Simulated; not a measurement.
# armchair graphene nanoribbon (N = 4, H edges): bands by functional and under strain

Wanted: the relaxed geometry and the bands of the armchair graphene nanoribbon (N = 4, H edges).

Method: DFT PBE, plane waves, PAW; relaxation of a wire's period, in the first sound run; inputs show where later runs differ.

## Step 1: Starting point

The cell holds 12 atoms: 8 C and 4 H. Its edges and angles: a = 12.543 Å, b = 7.000 Å, c = 4.260 Å, α = 90.0°, β = 90.0°, γ = 90.0°. Vacuum lies along a and b. The structure's axis is c.

## Step 2: The relaxed wire

Band widths follow the bond lengths, so the wire is relaxed first. The atoms and the third cell vector are free; the box across stays fixed as vacuum. A Fermi-Dirac smearing is set since the result may be a metal. The pressure printed is a third of the stress's trace over the whole box, vacuum included; only the stress along the axis is relaxed.

The input, input.yaml:

```yaml
crystal:
  lattice:
    - [12.543, 0.0, 0.0]
    - [0.0, 7.0, 0.0]
    - [0.0, 0.0, 4.26]
  atoms:
    - { symbol: C, position: [0.352917738, 0.5, 0.0] }
    - { symbol: C, position: [0.549004172, 0.5, 0.0] }
    - { symbol: C, position: [0.352917738, 0.5, 0.333333333] }
    - { symbol: C, position: [0.549004172, 0.5, 0.333333333] }
    - { symbol: H, position: [0.720925025, 0.5, 0.374413146] }
    - { symbol: H, position: [0.279040102, 0.5, 0.458920188] }
    - { symbol: C, position: [0.450960955, 0.5, 0.5] }
    - { symbol: C, position: [0.647047389, 0.5, 0.5] }
    - { symbol: C, position: [0.450960955, 0.5, 0.833333333] }
    - { symbol: C, position: [0.647047389, 0.5, 0.833333333] }
    - { symbol: H, position: [0.279040102, 0.5, 0.874413146] }
    - { symbol: H, position: [0.720925025, 0.5, 0.958920188] }
kpoints:
  mp_grid: { grid: [1, 1, 19] }
scf:
  occupations: { method: fermi_dirac, width: 0.05 }
hamiltonian:
  xc: pbe
relax:
  cell: { fix: [a, b, alpha, beta, gamma] }
  max_steps: 60
```

On the command line:

```sh
$ dft run input.yaml --threads 8 --pin off --max-ram 16384MiB --backend cpu --events-out ev --progress --plain --runs-dir out
```

Numbers of over 12 decimals in the logs are rounded to 6 here.

The log of the run:

```text
Engine: dft, aarch64-unknown-linux-gnu
Pseudopotentials: kind: paw
Pseudopotential: C, paw, valence charge 4, recommended cutoff 420 eV (normal), C.paw
Pseudopotential: H, paw, valence charge 1, recommended cutoff 420 eV (normal), H.paw
Functional definition: PBE
  parameter kappa = 0.804
  parameter beta = 0.066725
  exchange = pbe_x(kappa = kappa, mu = beta*pi^2/3)
  correlation = pbe_c(beta = beta)
Crystal: 12 atoms, lattice volume = 374.032 Å³
Basis set: ecut = 420 eV, 7325 PW (Γ), exchange–correlation on 180×96×60 points (8 copies of the dense FFT grid, shifted against one another)
Bands: 30, of which v1, the nominal top of the filled ones, is band 18 counted from 1 (17 counted from 0)
Symmetry: 8 space group operations
Space group: Pmma (ITA 51), of the structure as read, at distance tolerance 7.2e-5 Å
k-points: 10 of 19
Non-local potential: C, projectors of the file, l = 0: 2, l = 1: 2, l = 2: 1
Non-local potential: H, projectors of the file, l = 0: 2, l = 1: 1
PAW form: soft (Blöchl's): semilocal exchange-correlation on the pseudo side does not see the compensation charge
PAW one-centre angular grid: C, 110 points (default); XC on 64 Gauss nodes
PAW one-centre angular grid: H, 110 points (default); XC on 64 Gauss nodes
Initial density: superposition of atomic densities (neutral atoms: chi_scale 0, normalization atom), corrected by the library's trained network
Initial wavefunctions: pseudopotential atomic-orbital guess
Functional: x = pbe(κ = 0.804, μ = 0.219515), c = pbe(β = 0.066725)
SCF iter   1: F=—  HF=-2070.581422 eV  |F-HF|=—  |Δ(HF+E_count)|=         —  Δρ=2.40e-3  dr2=5.58e-2  ethr=1.77e-3  ⟨swp⟩=6.5  Hψ=1610  notcnv=0  defer=21
preconditioner: auto → Resta (q_TF=auto, 1.847 Å⁻¹)  ε∞=1.7  [insulator: Δε(μ)=2.362 eV  Ē_g=13.655 eV  σ=0.050 eV  W_gap=1.00  n_scr=44 (ndim 8)  ℏωp=11.5 eV  f_vac=0.666  D(μ)=0.00/eV (n_scr^D=0)  ε∞_Penn≈1.7  vacuum switching on, ρ_ref=1.4e-2 e/Å³]
SCF iter   2: F=—  HF=-2070.568323 eV  |F-HF|=—  |Δ(HF+E_count)|=   1.31e-2  Δρ=1.51e-3  dr2=8.40e-3  ethr=1.55e-4  ⟨swp⟩=2.4  Hψ=549  notcnv=0  defer=49
SCF iter   3: F=—  HF=-2070.567869 eV  |F-HF|=—  |Δ(HF+E_count)|=   4.54e-4  Δρ=6.53e-4  dr2=1.66e-3  ethr=2.33e-5  ⟨swp⟩=2.0  Hψ=457  notcnv=0  defer=49
SCF iter   4: F=—  HF=-2070.568460 eV  |F-HF|=—  |Δ(HF+E_count)|=   5.91e-4  Δρ=1.35e-4  dr2=6.39e-5  ethr=4.61e-6  ⟨swp⟩=2.6  Hψ=480  notcnv=0  defer=49
SCF iter   5: F=—  HF=-2070.568611 eV  |F-HF|=—  |Δ(HF+E_count)|=   1.51e-4  Δρ=3.44e-5  dr2=2.64e-6  ethr=1.77e-7  ⟨swp⟩=2.1  Hψ=490  notcnv=0  defer=49
SCF iter   6: F=-2070.568613 eV  HF=-2070.568613 eV  |F-HF|=7.54e-8  |Δ(HF+E_count)|=   1.27e-6  Δρ=4.59e-6  dr2=3.58e-8  ethr=2.78e-10  ⟨swp⟩=3.1  Hψ=1144  notcnv=0
SCF 1 converged in 6 iterations: F = -2070.568613 eV  dr2 = 3.58e-8
  greatest PAW one-centre occupation: 0.674 electrons in one spin orbital (limit 2), on the C atom at site 8 (counted from 0), in its partial waves of l = 0
relax step   1: F+E_penalty+E_count = -2070.56861274 eV  Δ(F+E_penalty+E_count) = +0.000e0 eV  max|allowed force component| = 2.629e0 eV/Å  Δτ_max = 0.0000 Å  P = +0.257 GPa  Ω = 374.032 Å³  fix = [a, b, alpha, beta, gamma]  reactions: a +0.246, b +0.092 GPa  (6 SCF iters, dr2 threshold 1.00e-7 eV, accepted)
Crystal: 12 atoms, lattice volume = 379.062 Å³
Basis set: ecut = 420 eV, 7441 PW (Γ), exchange–correlation on 180×96×60 points (8 copies of the dense FFT grid, shifted against one another)
Initial density: handed on by an earlier stage of this run
Initial wavefunctions: those handed on with the density
iter 1 solved again at ethr=2.60e-4 eV; its pass at ethr=3.10e-3 eV (dr2=9.36e-2 eV) is discarded
SCF iter   1: F=—  HF=-2070.808533 eV  |F-HF|=—  |Δ(HF+E_count)|=         —  Δρ=6.19e-3  dr2=9.82e-2  ethr=2.60e-4  ⟨swp⟩=3.9  Hψ=1394  notcnv=0
preconditioner: auto → Resta (q_TF=auto, 1.843 Å⁻¹)  ε∞=1.7  [insulator: Δε(μ)=2.503 eV  Ē_g=13.471 eV  σ=0.050 eV  W_gap=1.00  n_scr=44 (ndim 8)  ℏωp=11.4 eV  f_vac=0.675  D(μ)=0.00/eV (n_scr^D=0)  ε∞_Penn≈1.7  vacuum switching on, ρ_ref=1.3e-2 e/Å³]
SCF iter   2: F=—  HF=-2070.785928 eV  |F-HF|=—  |Δ(HF+E_count)|=   2.26e-2  Δρ=2.61e-3  dr2=1.21e-2  ethr=2.60e-4  ⟨swp⟩=2.6  Hψ=558  notcnv=0
SCF iter   3: F=—  HF=-2070.785381 eV  |F-HF|=—  |Δ(HF+E_count)|=   5.46e-4  Δρ=1.03e-3  dr2=2.02e-3  ethr=3.36e-5  ⟨swp⟩=2.1  Hψ=439  notcnv=0
SCF iter   4: F=—  HF=-2070.785492 eV  |F-HF|=—  |Δ(HF+E_count)|=   1.10e-4  Δρ=2.41e-4  dr2=1.07e-4  ethr=5.60e-6  ⟨swp⟩=2.1  Hψ=410  notcnv=0
SCF iter   5: F=—  HF=-2070.785635 eV  |F-HF|=—  |Δ(HF+E_count)|=   1.43e-4  Δρ=3.37e-5  dr2=3.77e-6  ethr=2.97e-7  ⟨swp⟩=2.2  Hψ=447  notcnv=0
SCF iter   6: F=-2070.785637 eV  HF=-2070.785637 eV  |F-HF|=1.21e-7  |Δ(HF+E_count)|=   1.67e-6  Δρ=7.81e-6  dr2=1.64e-7  ethr=3.33e-9  ⟨swp⟩=5.0  Hψ=975  notcnv=0
SCF 2 converged in 6 iterations: F = -2070.785637 eV  dr2 = 1.64e-7
  greatest PAW one-centre occupation: 0.675 electrons in one spin orbital (limit 2), on the C atom at site 9 (counted from 0), in its partial waves of l = 0
relax step   2: F+E_penalty+E_count = -2070.78563668 eV  Δ(F+E_penalty+E_count) = -2.170e-1 eV  max|allowed force component| = 8.073e-1 eV/Å  Δτ_max = 0.0565 Å  P = +0.050 GPa  Ω = 379.062 Å³  energy of the carried Pulay correction = -4.040e-3 eV  fix = [a, b, alpha, beta, gamma]  reactions: a +0.319, b +0.079 GPa  (6 SCF iters, dr2 threshold 1.20e-6 eV, accepted)
Crystal: 12 atoms, lattice volume = 379.464 Å³
iter 1 solved again at ethr=2.41e-5 eV; its pass at ethr=3.10e-3 eV (dr2=8.66e-3 eV) is discarded
SCF iter   1: F=—  HF=-2070.803842 eV  |F-HF|=—  |Δ(HF+E_count)|=         —  Δρ=1.88e-3  dr2=9.64e-3  ethr=2.41e-5  ⟨swp⟩=2.3  Hψ=1287  notcnv=0
preconditioner: auto → Resta (q_TF=auto, 1.843 Å⁻¹)  ε∞=1.7  [insulator: Δε(μ)=2.478 eV  Ē_g=13.480 eV  σ=0.050 eV  W_gap=1.00  n_scr=44 (ndim 8)  ℏωp=11.4 eV  f_vac=0.672  D(μ)=0.00/eV (n_scr^D=0)  ε∞_Penn≈1.7  vacuum switching on, ρ_ref=1.3e-2 e/Å³]
SCF iter   2: F=—  HF=-2070.801032 eV  |F-HF|=—  |Δ(HF+E_count)|=   2.81e-3  Δρ=7.62e-4  dr2=1.08e-3  ethr=2.41e-5  ⟨swp⟩=2.0  Hψ=435  notcnv=0
SCF iter   3: F=—  HF=-2070.800996 eV  |F-HF|=—  |Δ(HF+E_count)|=   3.57e-5  Δρ=2.51e-4  dr2=1.71e-4  ethr=3.00e-6  ⟨swp⟩=2.2  Hψ=467  notcnv=0
SCF iter   4: F=—  HF=-2070.800978 eV  |F-HF|=—  |Δ(HF+E_count)|=   1.78e-5  Δρ=7.04e-5  dr2=9.81e-6  ethr=4.76e-7  ⟨swp⟩=2.2  Hψ=466  notcnv=0
SCF iter   5: F=-2070.800981 eV  HF=-2070.800981 eV  |F-HF|=1.10e-7  |Δ(HF+E_count)|=   2.10e-6  Δρ=1.34e-5  dr2=4.25e-7  ethr=3.33e-9  ⟨swp⟩=5.0  Hψ=994  notcnv=0
SCF 3 converged in 5 iterations: F = -2070.800981 eV  dr2 = 4.25e-7
  greatest PAW one-centre occupation: 0.677 electrons in one spin orbital (limit 2), on the C atom at site 9 (counted from 0), in its partial waves of l = 0
relax step   3: F+E_penalty+E_count = -2070.80098068 eV  Δ(F+E_penalty+E_count) = -1.534e-2 eV  max|allowed force component| = 6.886e-2 eV/Å  Δτ_max = 0.0135 Å  P = +0.068 GPa  Ω = 379.464 Å³  energy of the carried Pulay correction = -4.361e-3 eV  fix = [a, b, alpha, beta, gamma]  reactions: a -0.044, b +0.077 GPa  (5 SCF iters, dr2 threshold 1.20e-6 eV, accepted)
[...]
relax step   4: F+E_penalty+E_count = -2070.80118759 eV  Δ(F+E_penalty+E_count) = -2.069e-4 eV  max|allowed force component| = 1.480e-2 eV/Å  Δτ_max = 0.0023 Å  P = +0.020 GPa  Ω = 379.644 Å³  energy of the carried Pulay correction = -4.505e-3 eV  fix = [a, b, alpha, beta, gamma]  reactions: a -0.017, b +0.077 GPa  (4 SCF iters, dr2 threshold 2.96e-7 eV, accepted)
[...]
relax step   5: F+E_penalty+E_count = -2070.80121073 eV  Δ(F+E_penalty+E_count) = -2.314e-5 eV  max|allowed force component| = 7.753e-3 eV/Å  Δτ_max = 0.0007 Å  P = +0.022 GPa  Ω = 379.645 Å³  energy of the carried Pulay correction = -4.505e-3 eV  fix = [a, b, alpha, beta, gamma]  reactions: a -0.007, b +0.077 GPa  (4 SCF iters, dr2 threshold 1.37e-8 eV, accepted)
Initial wavefunctions: pseudopotential atomic-orbital guess (no wavefunctions were taken with the density)
iter 1 solved again at ethr=3.72e-7 eV; its pass at ethr=3.10e-3 eV (dr2=1.34e-4 eV) is discarded
SCF iter   1: F=—  HF=-2070.804497 eV  |F-HF|=—  |Δ(HF+E_count)|=         —  Δρ=7.74e-5  dr2=1.67e-6  ethr=3.72e-7  ⟨swp⟩=3.8  Hψ=2571  notcnv=0
preconditioner: auto → Resta (q_TF=auto, 1.842 Å⁻¹)  ε∞=1.7  [insulator: Δε(μ)=2.460 eV  Ē_g=13.480 eV  σ=0.050 eV  W_gap=1.00  n_scr=44 (ndim 8)  ℏωp=11.4 eV  f_vac=0.672  D(μ)=0.00/eV (n_scr^D=0)  ε∞_Penn≈1.7  vacuum switching on, ρ_ref=1.3e-2 e/Å³]
SCF iter   2: F=—  HF=-2070.805454 eV  |F-HF|=—  |Δ(HF+E_count)|=   9.58e-4  Δρ=3.91e-5  dr2=3.88e-7  ethr=4.64e-9  ⟨swp⟩=2.0  Hψ=547  notcnv=0
SCF iter   3: F=—  HF=-2070.805873 eV  |F-HF|=—  |Δ(HF+E_count)|=   4.18e-4  Δρ=4.02e-6  dr2=1.63e-8  ethr=1.08e-9  ⟨swp⟩=2.0  Hψ=565  notcnv=0
SCF iter   4: F=—  HF=-2070.805882 eV  |F-HF|=—  |Δ(HF+E_count)|=   8.93e-6  Δρ=5.64e-7  dr2=8.86e-10  ethr=4.52e-11  ⟨swp⟩=2.2  Hψ=474  notcnv=0
SCF iter   5: F=—  HF=-2070.805882 eV  |F-HF|=—  |Δ(HF+E_count)|=   2.03e-9  Δρ=2.69e-7  dr2=4.57e-10  ethr=1.00e-12  ⟨swp⟩=5.6  Hψ=1050  notcnv=0
SCF iter   6: F=-2070.805882 eV  HF=-2070.805882 eV  |F-HF|=3.97e-9  |Δ(HF+E_count)|=   1.04e-9  Δρ=5.80e-8  dr2=1.22e-11  ethr=1.00e-12  ⟨swp⟩=3.2  Hψ=1126  notcnv=0
SCF 6 converged in 6 iterations: F = -2070.805882 eV  dr2 = 1.22e-11
relax step   6: F+E_penalty+E_count = -2070.80588154 eV  Δ(F+E_penalty+E_count) = -4.671e-3 eV  max|allowed force component| = 7.174e-3 eV/Å  Δτ_max = 0.0000 Å  P = +0.036 GPa  Ω = 379.645 Å³  fix = [a, b, alpha, beta, gamma]  reactions: a -0.003, b +0.096 GPa  stress off target by 1.49e-2 GPa on what of the cell is left free  SCF on the basis re-selected at this cell (its energy is not comparable with the rows above)  (6 SCF iters)
basis re-selected at this cell: Δ(F+E_penalty+E_count) = -4.671e-3 eV, ΔP = +0.014 GPa vs the last step (what re-selecting the basis moved, of the pressure what is left beyond the Pulay correction that the steps carried, after the strain that the cell walked since its last selection, with what the two solves' SCF thresholds leave and, on support functions, any second-order correction that the steps lacked; it is no m [...]
SCF converged after 6 iterations
Free energy (F): -2070.805882 eV
Harris-Foulkes:  -2070.805882 eV  (|F-HF|=3.97e-9)
Internal energy: -2070.805882 eV  (E = F + TS)
E sigma→0 (E₀):  -2070.805882 eV
Fermi energy:    -1.617628 eV
--- Per-component energies (eV) ---
  E_band       = -369.908384
  E_kinetic    = 778.857775
  E_local      = -5957.738418  (includes V_loc(G=0)·N_el)
  E_nonlocal   = 225.558442
  E_hartree    = 2580.079343
  E_xc         = -418.525073
  E_vxc        = -519.629211  (∫ρ·V_xc dr)
  E_paw        = -796.931120  (= ΣΔE_a)
  E_vpaw       = -57.110392  (= ΣTr[D̂ρ^β])
  E_aug_tail   = -0.005454  (compensation charges beyond the density's cutoff)
  E_ewald      = 1517.898623
  E_smearing   = -0.000000  (= −TS)
  E_closure    = 0.000000  (closes the sum)
  Σ components = -2070.805882   (vs F -2070.805882, Δ=0.00e0)
--- Forces (eV/Å), atoms counted from 1 ---
  atom   1  C     -0.00195172    -0.00000000     0.00717434
  atom   2  C     -0.00100623    -0.00000000    -0.00404905
  atom   3  C     -0.00195172    -0.00000000    -0.00717434
  atom   4  C     -0.00100623     0.00000000     0.00404905
  atom   5  H     -0.00128332     0.00000000    -0.00197854
  atom   6  H      0.00128332     0.00000000     0.00197854
  atom   7  C      0.00100623     0.00000000    -0.00404905
  atom   8  C      0.00195172    -0.00000000     0.00717434
  atom   9  C      0.00100623    -0.00000000     0.00404905
  atom  10  C      0.00195172    -0.00000000    -0.00717434
  atom  11  H      0.00128332     0.00000000    -0.00197854
  atom  12  H     -0.00128332     0.00000000     0.00197854
  max |Σ_I F_I| component: 8.67e-19 eV/Å
--- Stress (GPa, compression-positive) ---
       -0.003172       0.000000       0.000000
        0.000000       0.095843       0.000000
        0.000000       0.000000       0.014860
  P = ⅓ Tr σ = 0.0358 GPa (0.358 kbar)
--- Relaxed structure (5 steps of the walk, 5 accepted, 1 SCFs on fresh bases) ---
  F+E_penalty+E_count = -2070.80588154 eV   max|allowed force component| = 7.174e-3 eV/Å   (the final SCF, on the basis selected at the relaxed cell)
  cell:  # Å, volume = 379.6446 Å³
    - [12.543, 0.0, 0.0]
    - [0.0, 7.0, 0.0]
    - [0.0, 0.0, 4.323921]
  atoms:
    - { symbol: C, position: [0.354758, 0.5, 0.00825747] }
    - { symbol: C, position: [0.548979, 0.5, -0.000674905] }
    - { symbol: C, position: [0.354758, 0.5, 0.325076] }
    - { symbol: C, position: [0.548979, 0.5, 0.334008] }
    - { symbol: H, position: [0.721727, 0.5, 0.389701] }
    - { symbol: H, position: [0.278238, 0.5, 0.443633] }
    - { symbol: C, position: [0.450986, 0.5, 0.499325] }
    - { symbol: C, position: [0.645207, 0.5, 0.508257] }
    - { symbol: C, position: [0.450986, 0.5, 0.834008] }
    - { symbol: C, position: [0.645207, 0.5, 0.825076] }
    - { symbol: H, position: [0.278238, 0.5, 0.889701] }
    - { symbol: H, position: [0.721727, 0.5, 0.943633] }
```

Run time: 5.5 s. Hardware: 8 threads of Arm Neoverse V1, shared host; peak memory 0.92 GiB; 38 s of CPU time.

Step by step:

```
step  energy less that of the first step (eV)  largest force component (eV/Å)  pressure (GPa)  volume (Å³)
   1                                   0.0000                          2.6294            0.26       374.03
   2                                  -0.2170                          0.8073            0.05       379.06
   3                                  -0.2324                          0.0689            0.07       379.46
   4                                  -0.2326                          0.0148            0.02       379.64
   5                                  -0.2326                          0.0078            0.02       379.64
  6*                                  -0.2373                          0.0072            0.04       379.64
```

Relaxation steps marked * repeat the geometry before them on a plane-wave basis chosen anew for their cell, so energy and pressure can jump there.

The run keeps the 8 symmetry operations that it works with, so distortions that break them were not tested.

```
cell as run  before  after  change
      c (Å)   4.260  4.324  +1.5 %
```

The atoms that moved most (Å, along periodic axes as changes of fractional coordinates times the final cell, across vacuum about the mean position):

```
atom      dx     dy      dz  length
 H12   0.010  0.000  -0.066   0.067
  H6  -0.010  0.000  -0.066   0.067
  H5   0.010  0.000   0.066   0.067
 H11  -0.010  0.000   0.066   0.067
  C1   0.023  0.000   0.036   0.043
  C8  -0.023  0.000   0.036   0.043
  C3   0.023  0.000  -0.036   0.043
 C10  -0.023  0.000  -0.036   0.043
```

This step gave:

```yaml
cell_length_along_the_wire: 4.324 Å
```

The cell's length comes to 4.324 Å with spin left out.

[end of part 1 of 3]

[Logs are printed without paths, hosts, clocks, repeated set-up lines and the standing remarks that a program may print on its own settings, such as how far it seeks lower states.]

[Hosts, paths, dates, database ids (printed as entryN), source tags and the programs' standing remarks are cut or masked in the printed files.]
